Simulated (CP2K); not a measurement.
Two runs for the C K edge of acetylacetaldehyde. Run A: CP2K XAS_TDP, all-electron GAPW, PBEh(45%), aug-cc-pVDZ, TDA, no relativity. Run B differs in one setting.

First lines with a strength over 0.0015. A:

```tsv
atom	energy (eV)	states	strength, one atom
C1 (bonded to C and 3 H)	283.63	1	0.0034
	284.05	1	0.0047
	284.79	1	0.0176
	285.13	1	0.0042
	285.19	1	0.0176
C2 (bonded to 2 C and O)	281.97	1	0.0713
	286.11	1	0.0021
	288.16	1	0.0016
	288.33	1	0.0016
	288.49	1	0.0062
C4 (bonded to 2 C and 2 H)	283.33	1	0.0022
	284.58	1	0.0122
	284.97	1	0.0255
	285.91	1	0.0044
	286.30	1	0.0104
C5 (bonded to C, O and H)	281.74	1	0.0704
	286.46	1	0.0059
	287.11	1	0.0204
	288.34	1	0.0025
	288.44	1	0.0017
```

B:

```tsv
atom	energy (eV)	states	strength, one atom
C1 (bonded to C and 3 H)	288.59	1	0.0148
	289.25	1	0.0144
	289.49	1	0.0187
	289.84	1	0.0345
	290.34	1	0.0019
C2 (bonded to 2 C and O)	285.59	1	0.0794
	291.53	1	0.0053
	293.14	1	0.0015
	293.38	1	0.0067
	293.47	1	0.0168
C4 (bonded to 2 C and 2 H)	288.24	1	0.0067
	289.32	1	0.0182
	289.47	1	0.0386
	290.85	1	0.0147
	291.13	1	0.0050
C5 (bonded to C, O and H)	285.36	1	0.0784
	291.37	1	0.0160
	292.05	1	0.0305
	293.42	1	0.0034
	293.63	1	0.0021
```

Q: Which was it: GW2X switched on, scalar relativity switched on, the functional, the basis?

The functional (functional from PBEh(45%) to PBEh(60%); the lines alone don't name the new value). A functional moves all lines by electronvolts and changes their spacings and strengths. Against PBEh(45%) in aug-cc-pVDZ, the leading lines move by +3.62 eV (C2, to 285.59), +4.74 eV (C4, to 289.32) and +3.62 eV (C5, to 285.36); the strength of C2's goes from 0.0713 to 0.0794. For C1 the rule picks another line of the list in the two runs, so no shift is given. The next line of C2 over the strength cut lies 5.94 eV higher, against 4.14.

Measured cost of this study's runs, whether or not they are used above (CP2K, core-level spectrum, C4H6O2, 12 atoms, basis aug-cc-pVDZ), all on 2 threads of Arm Neoverse V2, shared host:

| level | wall time |
| --- | --- |
| PBEh(45%), all-electron | 1.8 min |
| PBEh(60%), all-electron | 98 s |

[Banner, clock and machine lines of the logs are left out without a mark of their own.]

[Logs are printed without paths, hosts, clocks, repeated set-up lines and the standing remarks that a program may print on its own settings, such as how far it seeks lower states.]

[Hosts, paths, dates, database ids (printed as entryN), source tags and the programs' standing remarks are cut or masked in the printed files.]
